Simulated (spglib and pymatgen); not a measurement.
# Ca₂FeReO₆ structure problem

```cif
data_Ca4Fe2O12Re2
_chemical_formula_sum 'Ca4 Fe2 Re2 O12'
_space_group_name_H-M_alt 'P21/c'
_space_group_IT_number 14
_space_group_name_Hall '-P 2ybc'
_cell_length_a 5.38510
_cell_length_b 5.55655
_cell_length_c 9.36560
_cell_angle_alpha 90.000
_cell_angle_beta 124.940
_cell_angle_gamma 90.000
loop_
_atom_site_label
_atom_site_type_symbol
_atom_site_symmetry_multiplicity
_atom_site_Wyckoff_symbol
_atom_site_fract_x
_atom_site_fract_y
_atom_site_fract_z
_atom_site_occupancy
Ca1 Ca 4 e 0.26339 0.05173 0.25100 1
Fe1 Fe 2 b 0.50000 0.50000 0.50000 1
Re1 Re 2 c 0.00000 0.00000 0.50000 1
O1 O 4 e 0.16007 0.47477 0.24545 1
O2 O 4 e 0.33684 0.29939 0.04445 1
O3 O 4 e 0.24261 0.79069 0.04568 1
```

Task: Compute the powder pattern for Mo Kα radiation (λ = 0.71073 Å).

Result: Simulated powder pattern, Mo Kα, λ = 0.71073 Å (kinematic, ideal powder, no thermal factors, no anomalous dispersion; the 30 strongest lines at most, above 1 %, up to 2θ = 45°):

```json
[
 {"2θ (°)": "9.06", "d (Å)": "4.501", "I/Imax (%)": "62", "hkl": "(011)"},
 {"2θ (°)": "9.23", "d (Å)": "4.414", "I/Imax (%)": "26", "hkl": "(100)"},
 {"2θ (°)": "9.26", "d (Å)": "4.403", "I/Imax (%)": "33", "hkl": "(-1 0 2)"},
 {"2θ (°)": "10.55", "d (Å)": "3.867", "I/Imax (%)": "96", "hkl": "(-1 1 1)"},
 {"2θ (°)": "10.62", "d (Å)": "3.839", "I/Imax (%)": "45", "hkl": "(002)"},
 {"2θ (°)": "14.70", "d (Å)": "2.778", "I/Imax (%)": "51", "hkl": "(020)"},
 {"2θ (°)": "14.98", "d (Å)": "2.727", "I/Imax (%)": "100", "hkl": "(111)"},
 {"2θ (°)": "15.01", "d (Å)": "2.722", "I/Imax (%)": "99", "hkl": "(-1 1 3)"},
 {"2θ (°)": "15.17", "d (Å)": "2.693", "I/Imax (%)": "48", "hkl": "(-2 0 2)"},
 {"2θ (°)": "17.39", "d (Å)": "2.351", "I/Imax (%)": "18", "hkl": "(120)"},
 {"2θ (°)": "17.59", "d (Å)": "2.324", "I/Imax (%)": "12", "hkl": "(013)"},
 {"2θ (°)": "17.68", "d (Å)": "2.312", "I/Imax (%)": "22", "hkl": "(-2 1 1)"},
 {"2θ (°)": "17.71", "d (Å)": "2.309", "I/Imax (%)": "18", "hkl": "(-1 0 4)+(-2 1 3)"},
 {"2θ (°)": "21.18", "d (Å)": "1.934", "I/Imax (%)": "62", "hkl": "(-2 2 2)"},
 {"2θ (°)": "21.34", "d (Å)": "1.919", "I/Imax (%)": "33", "hkl": "(004)"},
 {"2θ (°)": "23.41", "d (Å)": "1.751", "I/Imax (%)": "20", "hkl": "(-1 3 1)"},
 {"2θ (°)": "23.73", "d (Å)": "1.728", "I/Imax (%)": "15", "hkl": "(220)"},
 {"2θ (°)": "23.77", "d (Å)": "1.725", "I/Imax (%)": "14", "hkl": "(-2 2 4)"},
 {"2θ (°)": "23.84", "d (Å)": "1.721", "I/Imax (%)": "12", "hkl": "(113)"},
 {"2θ (°)": "23.88", "d (Å)": "1.718", "I/Imax (%)": "13", "hkl": "(-1 1 5)"},
 {"2θ (°)": "24.02", "d (Å)": "1.708", "I/Imax (%)": "13", "hkl": "(-3 1 3)+(130)"},
 {"2θ (°)": "25.76", "d (Å)": "1.594", "I/Imax (%)": "21", "hkl": "(131)"},
 {"2θ (°)": "25.78", "d (Å)": "1.593", "I/Imax (%)": "21", "hkl": "(-1 3 3)"},
 {"2θ (°)": "26.01", "d (Å)": "1.579", "I/Imax (%)": "26", "hkl": "(024)"},
 {"2θ (°)": "26.25", "d (Å)": "1.565", "I/Imax (%)": "12", "hkl": "(202)"},
 {"2θ (°)": "26.30", "d (Å)": "1.562", "I/Imax (%)": "28", "hkl": "(-3 1 1)"},
 {"2θ (°)": "26.32", "d (Å)": "1.561", "I/Imax (%)": "13", "hkl": "(-2 0 6)"},
 {"2θ (°)": "26.35", "d (Å)": "1.559", "I/Imax (%)": "27", "hkl": "(-3 1 5)"},
 {"2θ (°)": "30.21", "d (Å)": "1.364", "I/Imax (%)": "18", "hkl": "(222)"},
 {"2θ (°)": "30.28", "d (Å)": "1.361", "I/Imax (%)": "18", "hkl": "(-2 2 6)"}
]
```

Coordinates from mp-31763 of the Materials Project (computed, not measured). By spglib and pymatgen, symprec 0.01 Å.
